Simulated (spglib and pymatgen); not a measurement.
# MnBr2 in P-3m1

Space group P-3m1 (No. 164); a = b = 3.8714 Å, c = 6.4834 Å, α = β = 90.00°, γ = 120.00°

```csv
atom,site,symmetry,x,y,z
Mn,1a,-3m.,0.0000,0.0000,0.0000
Br,2d,3m.,0.3333,0.6667,0.2321
```

Q: Expand the sites to the full conventional cell.

A: 3 atoms, in fractional coordinates:

| atom | x | y | z |
|---|---|---|---|
| Mn | 0.0000 | 0.0000 | 0.0000 |
| Br | 0.3333 | 0.6667 | 0.2321 |
| Br | 0.6667 | 0.3333 | 0.7679 |

Structure: Materials Project mp-28306, relaxed with DFT. (spglib and pymatgen; tolerance 0.01 Å.)
